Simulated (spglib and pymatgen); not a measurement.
This cell was written in a non-standard basis with a shifted origin.

```xyz
4
Lattice="1.9384 1.6827 -5.2095 6.0972 -3.4791 1.1449 -3.6590 -1.0609 1.5330" Properties=species:S:1:pos:R:3 pbc="T T T"
Au     3.9974    -2.6221    -0.5940
Au     4.9666    -1.7807    -3.1987
Au     0.0885    -0.5716    -3.0047
Mg    -0.8807    -1.4130    -0.4000
```

**Question.** Determine the space group and list the independent atoms.

**Answer.** Cubic, point group m-3m, Pearson symbol cP4, Cu3Au type structure; the primitive cell holds 4 atoms. Sites, in one of the equivalent choices of origin:

Space group Pm-3m (No. 221); a = 4.107 Å, b = 4.107 Å, c = 4.107 Å, α = 90.00°, β = 90.00°, γ = 90.00°

```
atom  site  symmetry       x       y       z
----  ----  --------  ------  ------  ------
Mg      1a      m-3m  0.0000  0.0000  0.0000
Au      3c    4/mm.m  0.0000  0.5000  0.5000
```

Coordinates from mp-1185846 of the Materials Project (computed, not measured). Worked out with spglib and pymatgen to 0.01 Å.
